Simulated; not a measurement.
Eight cases of bond dissociation energy with Al to Br (electronic energies, kcal/mol), geometries: B3LYP-D3(BJ)/def2-TZVP. Functionals by the program in def2-TZVPD; columns hold the difference against the high level (AFQMC by cisd_afqmc): A = CCSD(T)/CBS(cc-pV(Q+d)Z,cc-pV(5+d)Z) + [CCSDT(Q) - CCSD(T)]/cc-pV(T+d)Z + core + X2C; B = CCSD(T)/CBS(cc-pV(T+d)Z,cc-pV(Q+d)Z) + [CCSDT(Q) - CCSD(T)]/cc-pV(D+d)Z + core + X2C; C = CCSD(T)/CBS(cc-pVTZ,cc-pVQZ) + [CCSDT(Q) - CCSD(T)]/cc-pVDZ; D = CCSD(T)/CBS(def2-TZVPP,def2-QZVPP) + [CCSDT(Q) - CCSD(T)]/def2-TZVPP. The cases were drawn at random from those of this class that have a high level and all functionals, leaving out states under which another spin lies or may lie. Left out are anions, K, Ca, elements past Kr, ionisation of Li, Na and Mg, pi-pi* triplets of linear molecules and other triplets made from a closed-shell parent. Runs that doubt their state, and full CI more than 15 mEh from coupled cluster, are set aside; a case stays where another high level and all functionals remain. AFQMC serves as high level only in triple zeta or larger, with a steady walk, a bar under 0.8 kcal/mol and agreement with other high levels or trials where they ran; where none ran, an unstable determinant or (outside 3d species) a high T1 diagnostic also bars it, so strongly correlated cases are thinned. No case was kept or dropped by the size of a functional's miss. Each difference is the functional minus the high level; affinities count positive where energy is released, gaps as the second state minus the first. Radicals and triplets start from unrestricted determinants; spin-orbit coupling is neglected. Correlated methods leave the cores frozen (noble-gas shells, and filled d and f shells in the p block). Rows without X2C or -DK are non-relativistic. CBS(X,Y): correlation extrapolated as X^-3, Hartree-Fock from the larger set (Q,5: extrapolated as (X+1)exp(-9√X)). A bracket is a step between two methods taken in the basis named. The functionals are non-relativistic, so their misses hold any scalar relativity. '+ core + X2C': CCSD(T) terms for core correlation (cc-pwCVTZ, 1s frozen past Ne) and scalar relativity (cc-pVTZ-DK). Where a partner has so few electrons that a lower coupled-cluster level is exact, that level stands in. Spin-orbit terms, left out, reach several kcal/mol for Br and I, and more for heavier atoms. The UHF reference of C2H ([C]#C, doublet) is spin-contaminated (<S^2> up to 0.36 over the pure value in the sets run). The UHF reference of C3H5 ([CH2]C=C, doublet) is spin-contaminated (<S^2> up to 0.20 over the pure value in the sets run).

```json
[
 {"case": "C2H3ClSi (chloro(ethynyl)silane, SMILES C([SiH2]Cl)#C) → SiH2Cl (SMILES [SiH2]Cl, doublet) + C2H (SMILES [C]#C, doublet)", "level": "B", "value": "131.7", "PBE": "-4.7", "r2SCAN": "-6.4", "wB97M-V": "2.8"},
 {"case": "SiPH5 (silylphosphane, SMILES [SiH3]P) → SiH3 (SMILES [SiH3], doublet) + PH2 (SMILES [PH2], doublet)", "level": "A", "value": "75.1", "PBE": "-3.1", "r2SCAN": "-5.4", "wB97M-V": "0.6"},
 {"case": "SiAsH5 (silylarsane, SMILES [SiH3][AsH2]) → SiAsH4 (SMILES [SiH2][AsH2], doublet) + H (doublet)", "level": "D", "value": "93.7", "PBE": "-6.4", "r2SCAN": "-4.9", "wB97M-V": "0.3"},
 {"case": "CBrF3 (bromo(trifluoro)methane, SMILES FC(F)(F)Br) → F (doublet) + CBrF2 (SMILES F[C](F)Br, doublet)", "level": "C", "value": "124.4", "PBE": "-1.0", "r2SCAN": "-4.9", "wB97M-V": "-0.3"},
 {"case": "C3H5Cl (SMILES C=CCCl) → C3H5 (SMILES [CH2]C=C, doublet) + Cl (doublet)", "level": "B", "value": "73.1", "PBE": "-0.9", "r2SCAN": "-6.0", "wB97M-V": "0.0"},
 {"case": "H6Si2O (SMILES O([SiH3])[SiH3]) → H5Si2O (SMILES [SiH2]O[SiH3], doublet) + H (doublet)", "level": "B", "value": "98.3", "PBE": "-7.5", "r2SCAN": "-5.5", "wB97M-V": "-0.3"},
 {"case": "CBr2F2 (dibromo(difluoro)methane, SMILES FC(F)(Br)Br) → CBrF2 (SMILES F[C](F)Br, doublet) + Br (doublet)", "level": "C", "value": "68.4", "PBE": "-1.0", "r2SCAN": "-3.1", "wB97M-V": "-0.9"},
 {"case": "BHSCl2 (dichloroborinothioic acid, SMILES SB(Cl)Cl) → BHSCl (SMILES S[B]Cl, doublet) + Cl (doublet)", "level": "B", "value": "119.7", "PBE": "-2.3", "r2SCAN": "-4.2", "wB97M-V": "1.5"}
]
```

Over these rows, PBE: mean -3.4, mean absolute 3.4, median absolute 2.7, largest -7.5; r2SCAN: mean -5.1, mean absolute 5.1, median absolute 5.1, largest -6.4; wB97M-V: mean +0.5, mean absolute 0.8, median absolute 0.5, largest +2.8 kcal/mol. PBE lies above in 0 and below in 8 of the eight.
